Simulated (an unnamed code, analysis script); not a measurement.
Computed results, one entry a study.

MnAu4: energy against the total moment. Symmetry: I4/m, No. 87, tetragonal system. The conventional cell has a = 6.531 Å, b = 6.531 Å, c = 4.002 Å, α = 90.00°, β = 90.00°, γ = 90.00°. Mn has 12 Au at 2.86 to 2.93 Å nearest. Au has 9 Au at 2.85 to 2.98 Å and 3 Mn at 2.86 to 2.93 Å nearest. Farther neighbours are not listed. The calculation used PBE, PAW set soft_2; collinear runs at fixed total moment and in a field on the spins (and 4 further levels or steps) in the unnamed code and analysis script 1, with cutoff 420 eV, 11×11×11 k-mesh, Fermi-Dirac occupations, smearing width 0.05 eV in one of its runs. The state of the free run is ferromagnetic. The net moment of the free run is 4.13 μB, the energy of the free run from the state without spin is -2148 meV a cell and the lowest of the fixed moments tried is M = 3.889 μB, -2131 meV. The dM/dB between 0 and 300 T is 0.0997 μB a cell per 1000 T. At this level the system is magnetic: the free run keeps 4.01 μB on the largest site. No other order was typed. The free run, at 4.13 μB, lies 2148 meV under the state without spin and so below every fixed moment tried: the minimum falls between two of them. Among the fixed moments, E(M) falls 2131 meV below the state without spin and is lowest near 3.889 μB on this grid.

Wall times in the study that this comes from, which may hold more runs than are used here (unnamed code, MnAu4, 5 atoms, cutoff 420 eV), on shared hosts:

| run | level | k-mesh | hardware | runs | wall time |
| --- | --- | --- | --- | --- | --- |
| SCF | PBE, spin-polarised | 10×10×10 | 1 thread of Arm Neoverse V1 | 1 | 2 min |
| SCF, from a saved state | PBE, spin-polarised | 11×11×11 | 2 threads of Arm Neoverse V1 | 1 | 36 s |
| SCF | PBE | 11×11×11 | 1 thread of Arm Neoverse V1 | 2 | 33 to 36 s each |
| SCF (stopped at its time limit) | PBE, spin-polarised | 11×11×11 | 1 thread of Arm Neoverse V1 | 1 | 13 min |
| SCF | PBE, spin-polarised | 11×11×11 | 1 thread of Arm Neoverse V1 | 12 | 2 to 8.4 min each |

Each time is that of one step. Some steps read the files of earlier runs, which need not all be listed here.

[Hosts, paths, dates, database ids (printed as entryN), source tags and the programs' standing remarks are cut or masked in the printed files.]
